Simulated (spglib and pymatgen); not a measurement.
An unreduced description of a crystal follows.

```
CELL_PARAMETERS angstrom
      0.00000     0.00000    16.08856
      2.53537     4.39139    16.08856
     -2.53537     4.39139    16.08856
ATOMIC_POSITIONS crystal
  Cu 0.25216 0.99591 0.82815
  Cu 0.01332 0.49065 0.82815
  Cu 0.71695 0.82749 0.65973
  Cu 0.92058 0.65907 0.99657
  Cu 0.88362 0.49416 0.32640
  Cu 0.50806 0.99591 0.82815
  Cu 0.75742 0.49065 0.82815
  Cu 0.96695 0.82749 0.65973
  Cu 0.75742 0.99591 0.32289
  Cu 0.42584 0.65907 0.49131
  Cu 0.05029 0.16083 0.99307
  Cu 0.92058 0.16433 0.49131
  Cu 0.17648 0.16433 0.49131
  Cu 0.17648 0.65907 0.99657
  Cu 0.01332 0.99591 0.32289
  Cu 0.68174 0.65907 0.49131
  Cu 0.46695 0.82749 0.65973
  Cu 0.21695 0.82749 0.65973
  Eu 0.55029 0.16083 0.99307
  Eu 0.38362 0.49416 0.32640
  Mg 0.16556 0.49416 0.32640
  Mg 0.60168 0.49416 0.32640
  Mg 0.76835 0.16083 0.99307
  Mg 0.33223 0.16083 0.99307
```

Task: Reduce this cell to its standard setting and name the space group.

Result: Hexagonal, point group 6/mmm, Pearson symbol hP24; the primitive cell holds 24 atoms. Sites, in one of the equivalent choices of origin:

Space group P6₃/mmc (No. 194); a = b = 5.0707 Å, c = 16.0886 Å, α = β = 90.00°, γ = 120.00°

```csv
atom,site,symmetry,x,y,z
Eu,2d,-6m2,0.6667,0.3333,0.2500
Mg,4f,3m.,0.6667,0.3333,0.0319
Cu,2c,-6m2,0.3333,0.6667,0.2500
Cu,12k,.m.,0.1684,0.3368,0.1220
Cu,2b,-6m2,0.0000,0.0000,0.2500
Cu,2a,-3m.,0.0000,0.0000,0.0000
```

Structure: Materials Project mp-13223, relaxed with DFT. By spglib and pymatgen, symprec 0.01 Å.
